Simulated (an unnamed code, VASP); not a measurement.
## InSbPt in two plane-wave programs

One calculation is typed for both programs; each brings its own data sets. How far apart do they land? The cell is generated by rule, not measured, and may not be a known phase. The cell is taken from a series of runs on this material, whose earlier steps may have relaxed, scaled, displaced or heated it; both programs get it as it stands.

Program: the unnamed code. Level of theory: plane waves, with VASP 6.6.1 beside it; RPBE. Results are calculated unless marked as measured.

The structure was built from a prototype and need not be the compound's stable phase.

### Step 1. Starting point

The structure is hexagonal, space group P-6m2 (No. 187). The conventional cell has a = 4.580 Å, b = 4.580 Å, c = 4.172 Å, α = 90.00°, β = 90.00°, γ = 120.00°. Nearest to In lie 6 Pt at 3.37 Å and 6 Sb at 3.37 Å. Nearest to Sb lie 3 Pt at 2.64 Å and 6 In at 3.37 Å. Nearest to Pt lie 3 Sb at 2.64 Å and 6 In at 3.37 Å. Farther neighbours are not listed.

### Step 2. The unnamed code: zone-centre phonons, RPBE

The unnamed code runs on its default PAW (the set named soft_2) files.

Second derivatives magnify differences that forces hide, and they need a tight electronic threshold.

The input, input.yaml:

```yaml
crystal:
  lattice:
    - [4.5803305639, 0.0, 0.0]
    - [-2.290165282, 3.9666826261, 0.0]
    - [0.0, 0.0, 4.172400558]
  atoms:
    - { symbol: In, position: [0.0, 0.0, 0.0] }
    - { symbol: Sb, position: [0.6666666667, 0.3333333333, 0.5] }
    - { symbol: Pt, position: [0.3333333333, 0.6666666667, 0.5] }
kpoints:
  mp_grid: { grid: [12, 12, 12] }
hamiltonian:
  xc: rpbe
scf:
  occupations: { method: methfessel_paxton, width: 0.2 }
output:
  eigenvalues: true
phonons:
  method: dfpt
```

Command:

```console
dft run input.yaml --threads 8 --pin off --max-ram 14336MiB --backend cpu --events-out ev --progress --plain --runs-dir out
```

Numbers of over 12 decimals in the logs are rounded to 6 here.

The program printed:

```text
zone centre: on kpoints.mp_grid the ground state, and the responses unless they are solved on pairs of k-points, stand on 301 of the mesh's 1728 k-points, reduced under 4 symmetry operations, with k and −k counted as one. Each operation leaves every solved displacement unchanged or reverses it
Engine: dft, aarch64-unknown-linux-gnu
Pseudopotentials: kind: paw
Pseudopotential: In, paw, valence charge 13, recommended cutoff 420 eV (normal), In.paw
Pseudopotential: Sb, paw, valence charge 15, recommended cutoff 420 eV (normal), Sb.paw
Pseudopotential: Pt, paw, valence charge 18, recommended cutoff 420 eV (normal), Pt.paw
Functional definition: RPBE
  parameter kappa = 0.804
  parameter beta = 0.066725
  exchange = rpbe_x(kappa = kappa, mu = beta*pi^2/3)
  correlation = pbe_c(beta = beta)
Crystal: 3 atoms, lattice volume = 75.807 Å³
Basis set: ecut = 420 eV, 1495 PW (Γ), exchange–correlation on 64×64×60 points (8 copies of the dense FFT grid, shifted against one another)
Bands: 28, of which v1, the nominal top of the filled ones, is band 23 counted from 1 (22 counted from 0)
Symmetry: 12 space group operations
k-points: 301 of 1728 (irreducible under 4 space group operations, time reversal used)
Non-local potential: In, projectors of the file, l = 0: 2, l = 1: 2, l = 2: 2, l = 3: 2
Non-local potential: Sb, projectors of the file, l = 0: 2, l = 1: 2, l = 2: 2, l = 3: 2
Non-local potential: Pt, projectors of the file, l = 0: 3, l = 1: 2, l = 2: 2, l = 3: 1
PAW form: soft (Blöchl's): semilocal exchange-correlation on the pseudo side does not see the compensation charge
PAW frozen core: In, regenerated for the run's functional, and the local potential with it (the file was generated under x = pbe(κ = 0.804, μ = 0.219515), c = pbe(β = 0.066725))
PAW frozen core: Sb, regenerated for the run's functional, and the local potential with it (the file was generated under x = pbe(κ = 0.804, μ = 0.219515), c = pbe(β = 0.066725))
PAW frozen core: Pt, regenerated for the run's functional, and the local potential with it (the file was generated under x = pbe(κ = 0.804, μ = 0.219515), c = pbe(β = 0.066725))
PAW one-centre angular grid: In, 590 points (default); XC on 64 Gauss nodes
PAW one-centre angular grid: Sb, 590 points (default); XC on 64 Gauss nodes
PAW one-centre angular grid: Pt, 590 points (default); XC on 64 Gauss nodes
Initial density: superposition of atomic densities (neutral atoms: chi_scale 0, normalization atom), corrected by the library's trained network
Initial wavefunctions: pseudopotential atomic-orbital guess
Functional: x = rpbe, c = pbe(β = 0.066725)
SCF iter   1: F=—  HF=-24636.427366 eV  |F-HF|=—  |Δ(HF+E_count)|=         —  Δρ=6.36e-3  dr2=4.83e-2  ethr=1.77e-3  ⟨swp⟩=5.7  Hψ=35143  notcnv=0
preconditioner: auto → Kerker (q_TF=auto, 2.510 Å⁻¹)  [metal: Δε(μ)=0.029 eV  Ē_g=10.973 eV  σ=0.200 eV  W_gap=0.12  n_scr=20 (ndim 8)  ℏωp=22.6 eV  f_vac=0.000  D(μ)=1.84/eV (n_scr^D=8)]
SCF iter   2: F=—  HF=-24636.420212 eV  |F-HF|=—  |Δ(HF+E_count)|=   7.15e-3  S|Δr|=    0.00e0  Δρ=1.97e-3  dr2=2.67e-3  ethr=1.05e-4  ⟨swp⟩=1.9  Hψ=11850  notcnv=0
SCF iter   3: F=—  HF=-24636.420445 eV  |F-HF|=—  |Δ(HF+E_count)|=   2.32e-4  S|Δr|=    0.00e0  Δρ=1.13e-3  dr2=1.12e-3  ethr=5.80e-6  ⟨swp⟩=1.4  Hψ=9225  notcnv=0
SCF iter   4: F=—  HF=-24636.420593 eV  |F-HF|=—  |Δ(HF+E_count)|=   1.49e-4  S|Δr|=    0.00e0  Δρ=2.44e-4  dr2=8.66e-5  ethr=2.44e-6  ⟨swp⟩=2.1  Hψ=10948  notcnv=0
SCF iter   5: F=—  HF=-24636.420605 eV  |F-HF|=—  |Δ(HF+E_count)|=   1.17e-5  S|Δr|=    0.00e0  Δρ=8.71e-5  dr2=9.84e-6  ethr=1.88e-7  ⟨swp⟩=2.1  Hψ=10676  notcnv=0
SCF iter   6: F=—  HF=-24636.420600 eV  |F-HF|=—  |Δ(HF+E_count)|=   4.59e-6  S|Δr|=    0.00e0  Δρ=3.33e-5  dr2=1.62e-6  ethr=2.14e-8  ⟨swp⟩=2.0  Hψ=12523  notcnv=0
SCF iter   7: F=—  HF=-24636.420613 eV  |F-HF|=—  |Δ(HF+E_count)|=   1.26e-5  S|Δr|=    0.00e0  Δρ=1.00e-5  dr2=1.17e-7  ethr=3.52e-9  ⟨swp⟩=2.2  Hψ=11503  notcnv=0
SCF iter   8: F=—  HF=-24636.420613 eV  |F-HF|=—  |Δ(HF+E_count)|=   5.05e-9  S|Δr|=    0.00e0  Δρ=2.54e-6  dr2=7.06e-9  ethr=2.53e-10  ⟨swp⟩=2.3  Hψ=12089  notcnv=0
SCF iter   9: F=—  HF=-24636.420613 eV  |F-HF|=—  |Δ(HF+E_count)|=   1.90e-9  S|Δr|=    0.00e0  Δρ=8.55e-7  dr2=8.45e-10  ethr=1.54e-11  ⟨swp⟩=2.3  Hψ=13239  notcnv=0
SCF iter  10: F=—  HF=-24636.420613 eV  |F-HF|=—  |Δ(HF+E_count)|=  6.91e-11  S|Δr|=    0.00e0  Δρ=3.08e-7  dr2=1.35e-10  ethr=1.84e-12  ⟨swp⟩=2.0  Hψ=14002  notcnv=0
SCF iter  11: F=—  HF=-24636.420613 eV  |F-HF|=—  |Δ(HF+E_count)|=  1.46e-11  S|Δr|=    0.00e0  Δρ=1.31e-7  dr2=1.51e-11  ethr=1.00e-12  ⟨swp⟩=2.8  Hψ=14078  notcnv=0
SCF iter  12: F=-24636.420613 eV  HF=-24636.420613 eV  |F-HF|=0.00e0  |Δ(HF+E_count)|=  7.28e-12  S|Δr|=    0.00e0  Δρ=3.76e-8  dr2=1.49e-12  ethr=1.00e-12  ⟨swp⟩=6.6  Hψ=37281  notcnv=0
SCF 1 converged in 12 iterations: F = -24636.420613 eV  dr2 = 1.49e-12
  greatest PAW one-centre occupation: 1.000 electrons in one spin orbital (limit 2), on the Pt atom at site 2 (counted from 0), in its partial waves of l = 0
DFPT response loops at Γ: preconditioner auto → Kerker (q_TF=auto, 2.510 Å⁻¹) (partly filled bands, converged f_vac=0.000); β = 1.00, the filter's whole step (`scf.mixing.beta` (0.50) is not read by the response loops under this deck's `scf.mixing.preconditioner`; to damp them name `kerker` or `kerker_dos`, under which they read `scf.mixing.beta`, and type it under 1.00, their step now; both keys bind the ground state too); Broyden in place of MSR1
SCF converged after 12 iterations
Stability not checked: this state was not tested for a lower state beside it, because cold or Methfessel-Paxton smearing, or corrected tetrahedra, fill the levels in a way that the test cannot read (fill_not_monotonic; see scf.lower_state_search)
Free energy (F): -24636.420613 eV
Harris-Foulkes:  -24636.420613 eV  (|F-HF|=0.00e0)
Internal energy: -24636.419438 eV  (E = F + TS)
E sigma→0 (E₀):  -24636.420319 eV
Entropy (-TS):   -0.001175 eV (-0.392 meV/atom)
Fermi energy:    11.690734 eV
Step filling:    the computed levels leave a gap of 0.0125 eV = 0.1 smearing widths at the electron count; against every level under it full and every level over it empty, smearing changes F+E_penalty+E_count by +0.063 meV and its σ→0 estimate by +0.356 meV
--- Per-component energies (eV) ---
  E_band       = -469.902995
  E_kinetic    = 1085.472145
  E_local      = -4957.021885  (includes V_loc(G=0)·N_el)
  E_nonlocal   = 929.304451
  E_hartree    = 2027.064938
  E_xc         = -615.873015
  E_vxc        = -496.524893  (∫ρ·V_xc dr)
  E_paw        = -18214.748991  (= ΣΔE_a)
  E_vpaw       = -1085.262889  (= ΣTr[D̂ρ^β])
  E_aug_tail   = 0.000225  (compensation charges beyond the density's cutoff)
  E_ewald      = -4890.637520
  E_core_change = 0.020214  (= ΣΔE_core)
  E_smearing   = -0.001175  (= −TS)
  E_closure    = 0.000000  (closes the sum)
  Σ components = -24636.420613   (vs F -24636.420613, Δ=0.00e0)
--- Band table (eV; the first three rows and the last of 301) ---
  k-point 0: bands = [... 19 lower, 9.4714, 10.4519, 10.5514, 13.3306, 13.3306, 13.8590, 14.2927, 14.2927, ... 1 higher]
  k-point 1: bands = [... 19 lower, 9.4495, 10.1675, 10.8439, 13.3692, 13.3692, 14.0645, 14.3340, 14.3340, ... 1 higher]
  k-point 2: bands = [... 19 lower, 9.3915, 9.9824, 11.1436, 13.4702, 13.4702, 14.4577, 14.4577, 14.5038, ... 1 higher]
  k-point 300: bands = [... 19 lower, 8.8326, 10.0016, 10.1940, 10.3845, 10.9430, 12.4080, 16.6827, 16.9531, ... 1 higher]
--- Phonons (Γ-DFPT): 6 representative perturbations + reference, on 301 of 1728 k-points (Σ response iterations 18) ---
  k mesh reduced under 4 symmetry operations, with k and −k counted as one. Each operation leaves every solved displacement unchanged or reverses it
  ASR residual: 1.001e-4 → 0.000e0 eV/Å²; symmetrization residual: 8.130e-5 eV/Å²
  ASR residual per site (eV/Å²): 2.45e-5 4.59e-5 1.00e-4
  Γ frequencies (cm⁻¹): -51.51 0.00 0.00 0.00 39.27 39.27 92.62 170.08 170.08
  non-analytic LO–TO correction: not included (Born effective charges unavailable; polar crystals: no LO–TO splitting at Γ)
```

It took 52 s on 8 threads of Arm Neoverse V2, shared host; peak memory 2.4 GiB.

(Continued in part 2 of 2.)

[Lines on the potential files, build, host, timing and source positions are cut from VASP's logs without a mark.]

[Logs are printed without paths, hosts, clocks, repeated set-up lines and the standing remarks that a program may print on its own settings, such as how far it seeks lower states.]

[Hosts, paths, dates, database ids (printed as entryN), source tags and the programs' standing remarks are cut or masked in the printed files.]

[VASP runs that did not converge can be left out without a line of their own.]
